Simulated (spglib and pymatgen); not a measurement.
Space group Fm-3m (No. 225); a = 8.087 Å, b = 8.087 Å, c = 8.087 Å, α = 90.00°, β = 90.00°, γ = 90.00°

```json
[
 {"atom": "K", "site": "4a", "symmetry": "m-3m", "x": "0.0000", "y": "0.0000", "z": "0.0000"},
 {"atom": "Eu", "site": "4b", "symmetry": "m-3m", "x": "0.5000", "y": "0.5000", "z": "0.5000"},
 {"atom": "Nb", "site": "8c", "symmetry": "-43m", "x": "0.2500", "y": "0.2500", "z": "0.2500"},
 {"atom": "O", "site": "24d", "symmetry": "m.mm", "x": "0.0000", "y": "0.2500", "z": "0.2500"}
]
```

**Question.** Which lines does a powder of this crystal give with Cu Kα1 radiation (λ = 1.54056 Å)?

**Answer.** Simulated powder pattern, Cu Kα1, λ = 1.54056 Å (kinematic, ideal powder, no thermal factors, no anomalous dispersion; the 30 strongest lines at most, above 1 %, up to 2θ = 90°):

| 2θ (°) | I/Imax (%) | hkl |
|---|---|---|
| 18.99 | 22 | (111) |
| 21.96 | 1.3 | (200) |
| 31.26 | 100 | (220) |
| 36.83 | 13 | (311) |
| 38.53 | 3.1 | (222) |
| 44.79 | 34 | (400) |
| 49.06 | 6.1 | (331) |
| 55.63 | 39 | (422) |
| 59.33 | 4.7 | (511)+(333) |
| 65.20 | 20 | (440) |
| 68.59 | 4.6 | (531) |
| 74.08 | 17 | (620) |
| 77.30 | 1.7 | (533) |
| 82.58 | 6.7 | (444) |
| 85.72 | 2.6 | (711)+(551) |

The structure is the DFT-relaxed one (GGA, GGA+U or r2SCAN) of Materials Project entry mp-1523183. Worked out with spglib and pymatgen to 0.01 Å.
